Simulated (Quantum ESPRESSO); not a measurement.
Worked example: self-consistent single point of a (100) slab of Ge (cut from a parent of space group no. 227; 8 atoms in the cell) in Quantum ESPRESSO.

Level of theory: PBE, PSlibrary PAW (PBE) pseudopotentials (plane waves; Quantum ESPRESSO 7.5).

```
CELL_PARAMETERS angstrom
      3.96738     0.00000     0.00000
     -3.96738     3.96738     0.00000
      0.00000     0.00000    21.93100
ATOMIC_POSITIONS crystal
  Ge 0.00000 0.50000 0.33827
  Ge 0.50000 0.50000 0.27359
  Ge 0.00000 0.00000 0.46766
  Ge 0.50000 0.00000 0.40297
  Ge 0.00000 0.50000 0.59704
  Ge 0.50000 0.50000 0.53235
  Ge 0.00000 0.00000 0.72642
  Ge 0.50000 0.00000 0.66173
```

Reference input (self-consistent single point, DFT, PBE, plane waves, PSlibrary PAW (PBE) pseudopotentials): ecutwfc = 30 Ry; ecutrho = 180 Ry; occupations = smearing; smearing = cold; degauss = 0.0099958 Ry; mixing_mode = local-TF; potentials = {Ge: Ge.pbe-n-kjpaw_psl.1.0.0.UPF}; K_POINTS = automatic 8 8 1 0 0 0; conv_thr = 1e-10 Ry; mixing_beta = 0.3. This run's input differs from it in these lines:

```diff
@@ -34,3 +34,3 @@
 K_POINTS {automatic}
-8 8 1  0 0 0
+7 7 1  0 0 0
 CELL_PARAMETERS {bohr}
```

Output, abridged:

```
     Self-consistent Calculation

     iteration #  1     ecut=    30.00 Ry     beta= 0.30

     Threshold (ethr) on eigenvalues was too large:
     Diagonalizing with lowered threshold

     negative rho (up, down):  7.608E-07 0.000E+00

     total energy              =   -1312.74239725 Ry
     estimated scf accuracy    <       0.21395182 Ry

     iteration #  2     ecut=    30.00 Ry     beta= 0.30

     total energy              =   -1312.71256613 Ry
     estimated scf accuracy    <       0.13321858 Ry

     iteration #  3     ecut=    30.00 Ry     beta= 0.30

     total energy              =   -1312.72372779 Ry
     estimated scf accuracy    <       0.00704442 Ry

   [... 23 blocks of this kind left out ...]

     iteration # 27     ecut=    30.00 Ry     beta= 0.30

     negative rho (up, down):  1.252E-04 0.000E+00

     total energy              =   -1312.72394662 Ry
     estimated scf accuracy    <          1.4E-10 Ry

     iteration # 28     ecut=    30.00 Ry     beta= 0.30

     negative rho (up, down):  1.260E-04 0.000E+00
     End of self-consistent calculation

     the Fermi energy is     0.3603 ev

!    total energy              =   -1312.72394662 Ry
     estimated scf accuracy    <          6.5E-11 Ry
     smearing contrib. (-TS)   =       0.00000562 Ry
     internal energy E=F+TS    =   -1312.72395224 Ry

     convergence has been achieved in  28 iterations

     negative rho (up, down):  1.260E-04 0.000E+00

     Forces acting on atoms (cartesian axes, Ry/au):

     atom    1 type  1   force =     0.00000000    0.00000000    0.00503802
     atom    2 type  1   force =     0.00000000    0.00000000   -0.02524741
     atom    3 type  1   force =     0.00000000    0.00000000    0.00202529
     atom    4 type  1   force =     0.00000000    0.00000000   -0.00052699
     atom    5 type  1   force =     0.00000000    0.00000000    0.00052699
   [... lines left out ...]
     Total force =     0.036529     Total SCF correction =     0.000014
   [... lines left out ...]

     negative rho (up, down):  1.260E-04 0.000E+00
          total   stress  (Ry/bohr**3)                   (kbar)     P=       21.11
   0.00018257  -0.00000000   0.00000000           26.86       -0.00        0.00
  -0.00000000   0.00007573   0.00000000           -0.00       11.14        0.00
   0.00000000   0.00000000   0.00017224            0.00        0.00       25.34

   JOB DONE.
```

The run converged in 28 iterations. Against the reference run the free energy rises by 3.6 meV/atom and the largest force goes from 0.588 to 0.649 eV/Å. The full log also holds: “c_bands:  1 eigenvalues not converged”.

The starting cell comes from a database of computed structures (which also holds hypothetical and non-ambient phases and stackings), without a prior relaxation at this level. The slab is cut from that crystal, and its faces are unrelaxed. Its lattice was rescaled in the plane by a random factor within 2.5 % of one. Spin polarisation is off, though cut faces can carry moments; the slab shows no gap.

Cost on one core of a shared machine: roughly 2 min.
